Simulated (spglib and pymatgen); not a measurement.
Space group P321 (No. 150); a = b = 9.1880 Å, c = 5.1030 Å, α = β = 90.00°, γ = 120.00°

```
atom  site  symmetry       x       y       z
----  ----  --------  ------  ------  ------
Na      3e       .2.  0.0000  0.6261  0.0000
Mn      3f       .2.  0.7025  0.7025  0.5000
Fe      2d       3..  0.3333  0.6667  0.4998
Fe      1a       32.  0.0000  0.0000  0.0000
F       6g         1  0.1309  0.5357  0.2866
F       6g         1  0.1043  0.2015  0.2212
F       6g         1  0.4587  0.2313  0.2891
```

Question: How many optical modes are there at Γ, of which symmetry, and which show in IR and Raman spectra?

Answer: Point group 32, 27 atoms in the primitive cell, 81 modes. Γ = 12A1 + 15A2 + 27E. Acoustic: A2 + E. IR active: 14A2 + 26E. Raman active: 12A1 + 26E. Silent: none. (Labels as in phonopy's character tables, standard setting.)

Question: Can this crystal be polar, piezoelectric or chiral, and how many independent tensor components has it?

Answer: 
- Point group = 32
- Centre of inversion = no
- Chiral (Sohncke) group = yes
- Spontaneous polarisation = forbidden
- Dielectric tensor = 2 independent; non-zero ε11, ε22, ε33
- Piezoelectric tensor = 2 independent; non-zero d11, d12, d14, d25, d26
- Elastic tensor = 6 independent; non-zero C11, C12, C13, C14, C22, C23, C24, C33, C44, C55, C56, C66

(Cartesian frame: a along x, b in the xy plane; Voigt indices.)

Coordinates from mp-1209999 of the Materials Project (computed, not measured). By spglib and pymatgen, symprec 0.01 Å.
